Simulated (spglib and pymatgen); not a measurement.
# NaCu2(SO5)2: one structure

Space group C2/m (No. 12); a = 8.949 Å, b = 6.060 Å, c = 8.237 Å, α = γ = 90.00°, β = 121.60°

| atom | site | symmetry | x | y | z |
|---|---|---|---|---|---|
| Na | 2d | 2/m | 0.0000 | 0.5000 | 0.5000 |
| Cu | 4e | -1 | 0.2500 | 0.2500 | 0.0000 |
| S | 4i | m | 0.0825 | 0.0000 | 0.2930 |
| O | 4i | m | 0.1791 | 0.0000 | 0.1932 |
| O | 4i | m | 0.1981 | 0.0000 | 0.4988 |
| O | 8j | 1 | 0.0334 | 0.2060 | 0.7608 |
| O | 4i | m | 0.1677 | 0.5000 | 0.0425 |

### Question
List the strongest reflections for neutron radiation (λ = 1.5401 Å).

### Answer
Simulated powder pattern, neutron, λ = 1.5401 Å (kinematic, ideal powder, no thermal factors, coherent scattering alone; the 30 strongest lines at most, above 1 %, up to 2θ = 90°):

```json
[
 {"2θ (°)": "12.60", "d (Å)": "7.016", "I/Imax (%)": "61", "hkl": "(001)"},
 {"2θ (°)": "18.68", "d (Å)": "4.744", "I/Imax (%)": "26", "hkl": "(110)"},
 {"2θ (°)": "23.80", "d (Å)": "3.734", "I/Imax (%)": "100", "hkl": "(-2 0 2)"},
 {"2θ (°)": "26.18", "d (Å)": "3.400", "I/Imax (%)": "44", "hkl": "(-1 1 2)"},
 {"2θ (°)": "32.14", "d (Å)": "2.782", "I/Imax (%)": "28", "hkl": "(021)"},
 {"2θ (°)": "33.94", "d (Å)": "2.638", "I/Imax (%)": "30", "hkl": "(-3 1 1)"},
 {"2θ (°)": "35.75", "d (Å)": "2.509", "I/Imax (%)": "81", "hkl": "(-2 2 1)"},
 {"2θ (°)": "38.21", "d (Å)": "2.353", "I/Imax (%)": "74", "hkl": "(-2 2 2)"},
 {"2θ (°)": "39.08", "d (Å)": "2.303", "I/Imax (%)": "56", "hkl": "(-3 1 3)"},
 {"2θ (°)": "43.20", "d (Å)": "2.092", "I/Imax (%)": "63", "hkl": "(202)"},
 {"2θ (°)": "48.72", "d (Å)": "1.867", "I/Imax (%)": "39", "hkl": "(-4 0 4)"},
 {"2θ (°)": "52.09", "d (Å)": "1.754", "I/Imax (%)": "69", "hkl": "(004)"},
 {"2θ (°)": "52.68", "d (Å)": "1.736", "I/Imax (%)": "64", "hkl": "(-4 2 3)"},
 {"2θ (°)": "55.16", "d (Å)": "1.663", "I/Imax (%)": "34", "hkl": "(-3 3 1)"},
 {"2θ (°)": "57.03", "d (Å)": "1.613", "I/Imax (%)": "32", "hkl": "(420)"},
 {"2θ (°)": "61.10", "d (Å)": "1.515", "I/Imax (%)": "67", "hkl": "(040)"},
 {"2θ (°)": "64.35", "d (Å)": "1.446", "I/Imax (%)": "35", "hkl": "(223)"},
 {"2θ (°)": "64.71", "d (Å)": "1.439", "I/Imax (%)": "30", "hkl": "(421)"},
 {"2θ (°)": "66.65", "d (Å)": "1.402", "I/Imax (%)": "27", "hkl": "(-1 3 4)"},
 {"2θ (°)": "71.43", "d (Å)": "1.319", "I/Imax (%)": "39", "hkl": "(-6 2 2)"},
 {"2θ (°)": "75.44", "d (Å)": "1.259", "I/Imax (%)": "46", "hkl": "(-6 2 1)"},
 {"2θ (°)": "76.54", "d (Å)": "1.243", "I/Imax (%)": "29", "hkl": "(-7 1 4)"},
 {"2θ (°)": "76.65", "d (Å)": "1.242", "I/Imax (%)": "34", "hkl": "(-6 2 5)"},
 {"2θ (°)": "77.74", "d (Å)": "1.227", "I/Imax (%)": "32", "hkl": "(242)"},
 {"2θ (°)": "78.43", "d (Å)": "1.218", "I/Imax (%)": "29", "hkl": "(-2 2 6)"},
 {"2θ (°)": "83.96", "d (Å)": "1.151", "I/Imax (%)": "38", "hkl": "(-6 2 6)"},
 {"2θ (°)": "84.28", "d (Å)": "1.148", "I/Imax (%)": "39", "hkl": "(333)"},
 {"2θ (°)": "84.39", "d (Å)": "1.147", "I/Imax (%)": "47", "hkl": "(044)"},
 {"2θ (°)": "88.02", "d (Å)": "1.108", "I/Imax (%)": "27", "hkl": "(-8 0 3)"},
 {"2θ (°)": "89.18", "d (Å)": "1.097", "I/Imax (%)": "37", "hkl": "(-4 2 7)"}
]
```

Structure: Materials Project mp-1103905, relaxed with DFT. (spglib and pymatgen; tolerance 0.01 Å.)
